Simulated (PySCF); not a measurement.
Gas-phase reaction: 2 NH₃ + 6 C₂H₄ → N₂ + 3 C₄H₁₀ (n-butane)

Method: PySCF energies plus ideal-gas RRHO corrections (1 bar). Table values come from the NASA 1993 polynomials. S°(298 K) at PBE0/def2-TZVP differs from the NASA 1993 table for C₄H₁₀ (n-butane) (-9 J/mol/K); whether the harmonic model or the table's entry is off was not settled. † marks an energy on the PBE0/def2-TZVP geometry and frequencies; other levels use their own. CCSD(T) freezes the core. 6-31G* has spherical d functions here. All species are closed-shell singlets. B3LYP is the form with VWN-RPA correlation. CCSD(T) isn't extrapolated to the basis-set limit. The harmonic model lacks anharmonicity and excited electronic states, which grow with temperature; levels with a mode under 35 cm⁻¹ are left out. Internal rotation in C₄H₁₀ (n-butane) is treated as a harmonic vibration of one conformer, which makes the entropy rough.

ΔH° and ΔS° at 298 K: table -600 kJ, -580 J/K; B3LYP/6-31G* -680 kJ, -608 J/K; CCSD(T)/def2-SVP† -702 kJ, -606 J/K; HF/def2-TZVP† -557 kJ, -606 J/K; M06-2X/def2-TZVP† -637 kJ, -606 J/K.

With the heat capacities included, give log10 K at 500, 800, 1000, 1400, 2000 K for each.


| T (K) | table | B3LYP/6-31G* | CCSD(T)/def2-SVP† | HF/def2-TZVP† | M06-2X/def2-TZVP† |
|---|---|---|---|---|---|
| 500 | 32.4 | 39.2 | 41.6 | 26.5 | 34.8 |
| 800 | 9.1 | 12.6 | 14.2 | 4.7 | 9.9 |
| 1000 | 1.4 | 3.9 | 5.2 | -2.4 | 1.8 |
| 1400 | -7.2 | -5.9 | -4.9 | -10.3 | -7.3 |
| 2000 | -13.4 | -12.9 | -12.1 | -15.9 | -13.8 |
Ten kJ in ΔG° is worth 1.04 decades in K at 500 K and 0.26 at 2000 K. Holding ΔH° and ΔS° at their 298 K values would give -14.6 (table), -14.0 (B3LYP/6-31G*), -13.3 (CCSD(T)/def2-SVP†) at 2000 K.
